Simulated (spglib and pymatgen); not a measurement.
Simulated powder pattern, Co Kα, λ = 1.79026 Å (kinematic, ideal powder, no thermal factors, no anomalous dispersion; the 14 strongest lines at most, above 1 %, up to 2θ = 90°):

```
2θ (°)  I/Imax (%)
------  ----------
23.23          5.8
28.56           18
33.09           17
37.13           41
40.83           29
44.26           35
47.50           26
50.58          100
66.94           12
69.44          8.0
71.90           13
74.33           11
76.73           22
83.81           21
```

To which candidate does the pattern belong?
(A) Dy2Si5Ni3, Ibam (No. 72), a = 9.5239 Å, b = 11.0360 Å, c = 5.6348 Å, α = β = γ = 90.00°
(B) Tb2Si5Ni3, Ibam (No. 72), a = 9.5401 Å, b = 11.0716 Å, c = 5.6454 Å, α = β = γ = 90.00°
(C) Eu3(SiNi3)2, Im-3m (No. 229), a = b = c = 8.8903 Å, α = β = γ = 90.00°
(D) Eu5Si3H, I4/mcm (No. 140), a = b = 7.7317 Å, c = 14.4459 Å, α = β = γ = 90.00°

C, Eu3(SiNi3)2, Im-3m (No. 229), a = b = c = 8.8903 Å, α = β = γ = 90.00°

Other candidates: Eu5Si3H, DFT-relaxed, Materials Project mp-1182046; Tb2Si5Ni3, DFT-relaxed, Materials Project mp-15204; Dy2Si5Ni3, DFT-relaxed, Materials Project mp-15205.

The structure is the DFT-relaxed one (GGA, GGA+U or r2SCAN) of Materials Project entry mp-1191000. Analysis: spglib and pymatgen, 0.01 Å.
